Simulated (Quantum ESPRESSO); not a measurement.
## Rb2LiTlCl6: field gradients at the nuclei

```
LiRb2TlCl6
1.0
    0.00000     5.22680     5.22680
    5.22680     0.00000     5.22680
    5.22680     5.22680     0.00000
Rb Li Tl Cl
2 1 1 6
Cartesian
  7.84019   7.84019   7.84019
  2.61340   2.61340   2.61340
  5.22680   5.22680   5.22680
  0.00000   0.00000   0.00000
  2.62312   5.22680   5.22680
  7.83047   5.22680   5.22680
  5.22680   2.62312   5.22680
  5.22680   7.83047   5.22680
  5.22680   5.22680   2.62312
  5.22680   5.22680   7.83047
```
The geometry is a computed Materials Project entry, not a measured one. It is Rb2LiTlCl6 in Fm-3m; whether this form has been observed was not checked. Stability against distortions was not tested.

Computed: field gradients by PBE PAW (JTH datasets; density from pw.x of a modified build of Quantum ESPRESSO, gradients reconstructed from it by a script), 25 Ha, k-mesh 4×4×4 through Γ.

```tsv
site	site symmetry	Vzz (a.u.)	η_Q	∣C_Q∣ (MHz)
Rb (atoms 1, 2)	-43m	0	–	0 (⁸⁵Rb)
Li (atom 3)	m-3m	0	–	0 (⁷Li)
Tl (atom 4)	m-3m	0	–	–
Cl (atoms 5, 6, 7, 8, 9, 10)	4mm	1.536	0.00	29.5 (³⁵Cl)
```

Quadrupole moments taken as inputs (sizes, barn, from the tables of PySCF and pymatgen): ⁸⁵Rb 0.276, ⁷Li 0.0401, ³⁵Cl 0.0817.

Convention: |Vzz| is the largest principal value, η_Q = (Vxx − Vyy)/Vzz, |C_Q| = |eQVzz/h|. Cores are frozen. Against all-electron runs on small test molecules, this scheme's |Vzz| missed by −3 to −9 % on Cl.
